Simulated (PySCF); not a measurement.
Gas-phase reaction: 5 CH3SiCl3 = 4 SiCl3 + (CH3)2Si + 3 CH3Cl

Computed with PySCF and rigid-rotor harmonic-oscillator thermochemistry at 1 bar. † marks an energy on the PBE0/def2-TZVP geometry and frequencies; other levels use their own. MP2 freezes the core. 6-31G* has spherical d functions here. Open shells (unrestricted): SiCl3 (multiplicity 2); the rest are closed-shell singlets. B3LYP is the form with VWN-RPA correlation. (CH3)2Si: computed as isolated molecules; such fragments, hydroxides, amides, oligomers or adducts are transient or little studied in the gas. MP2 isn't extrapolated to the basis-set limit.

| level | ΔH°(298 K), kJ |
|---|---|
| B3LYP/6-31G* | 1293 |
| B3LYP/def2-TZVP† | 1321 |
| M06-2X/def2-TZVP† | 1409 |
| MP2/def2-SVP† | 1479 |
| MP2/def2-TZVPP† | 1508 |
| PBE/def2-SVP | ? |
| PBE0/def2-QZVP† | ? |
| PBE0/def2-TZVP | 1382 |
| LDA/def2-TZVP† | ? |
| ωB97M-V/def2-TZVP† | ? |

Problem. Fill in the missing entries.

Solution. 
- PBE/def2-SVP, ΔH°(298 K), kJ: 1343
- PBE0/def2-QZVP†, ΔH°(298 K), kJ: 1378
- LDA/def2-TZVP†, ΔH°(298 K), kJ: 1480
- ωB97M-V/def2-TZVP†, ΔH°(298 K), kJ: 1480
